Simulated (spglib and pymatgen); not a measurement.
Space group I4/mmm (No. 139); a = 3.954 Å, b = 3.954 Å, c = 17.205 Å, α = 90.00°, β = 90.00°, γ = 90.00°

```json
[
 {"atom": "Sb", "site": "4e", "symmetry": "4mm", "x": "0.0000", "y": "0.0000", "z": "0.1358"},
 {"atom": "Pt", "site": "4c", "symmetry": "mmm.", "x": "0.0000", "y": "0.5000", "z": "0.0000"},
 {"atom": "Pt", "site": "4d", "symmetry": "-4m2", "x": "0.0000", "y": "0.5000", "z": "0.2500"},
 {"atom": "Pt", "site": "4e", "symmetry": "4mm", "x": "0.0000", "y": "0.0000", "z": "0.3863"}
]
```

Problem. Generate every atomic position in the conventional cell.

Solution. 16 atoms, in fractional coordinates:

```json
[
 {"atom": "Sb", "x": "0.0000", "y": "0.0000", "z": "0.1358"},
 {"atom": "Sb", "x": "0.0000", "y": "0.0000", "z": "0.8642"},
 {"atom": "Sb", "x": "0.5000", "y": "0.5000", "z": "0.3642"},
 {"atom": "Sb", "x": "0.5000", "y": "0.5000", "z": "0.6358"},
 {"atom": "Pt", "x": "0.0000", "y": "0.5000", "z": "0.0000"},
 {"atom": "Pt", "x": "0.0000", "y": "0.5000", "z": "0.5000"},
 {"atom": "Pt", "x": "0.5000", "y": "0.0000", "z": "0.0000"},
 {"atom": "Pt", "x": "0.5000", "y": "0.0000", "z": "0.5000"},
 {"atom": "Pt", "x": "0.0000", "y": "0.5000", "z": "0.2500"},
 {"atom": "Pt", "x": "0.0000", "y": "0.5000", "z": "0.7500"},
 {"atom": "Pt", "x": "0.5000", "y": "0.0000", "z": "0.2500"},
 {"atom": "Pt", "x": "0.5000", "y": "0.0000", "z": "0.7500"},
 {"atom": "Pt", "x": "0.0000", "y": "0.0000", "z": "0.3863"},
 {"atom": "Pt", "x": "0.0000", "y": "0.0000", "z": "0.6137"},
 {"atom": "Pt", "x": "0.5000", "y": "0.5000", "z": "0.1137"},
 {"atom": "Pt", "x": "0.5000", "y": "0.5000", "z": "0.8863"}
]
```

The structure is the DFT-relaxed one (GGA, GGA+U or r2SCAN) of Materials Project entry mp-1078755. Analysis: spglib and pymatgen, 0.01 Å.
